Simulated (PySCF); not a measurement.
Zn(Me)(SiH3) (CH6SiZn), SMILES [CH3][Zn][SiH3]. Heavy atoms are numbered as in [Zn:1]([CH3:2])[SiH3:6]. Hydrogens are named by the atom that carries them.

Geometry: B3LYP-D3(BJ)/def2-SVP.

All values below come from KT2/pcSseg-1 (PySCF).

GIAO shieldings, no solvent; atoms alike by connectivity are averaged. δ = σ(ref) − σ: ¹³C against TMS (σ = 185.1 ppm); ¹H against TMS (σ = 31.47 ppm); ²⁹Si against TMS (σ = 361.9 ppm), references at their B3LYP-D3(BJ)/def2-TZVP geometries, non-relativistic.

**Question.** Estimate the chemical shifts. (Estimate from the structure and the level; the computed values follow.)

**Answer.** 
| nucleus | atoms | count | δ (ppm) |
|---|---|---|---|
| ¹³C | C2 (CH3) | 1 | -2.1 |
| ¹H | H on Si6 | 3 | 3.20 |
| ¹H | H on C2 | 3 | 0.18 |
| ²⁹Si | Si6 (SiH3) | 1 | -139.6 |
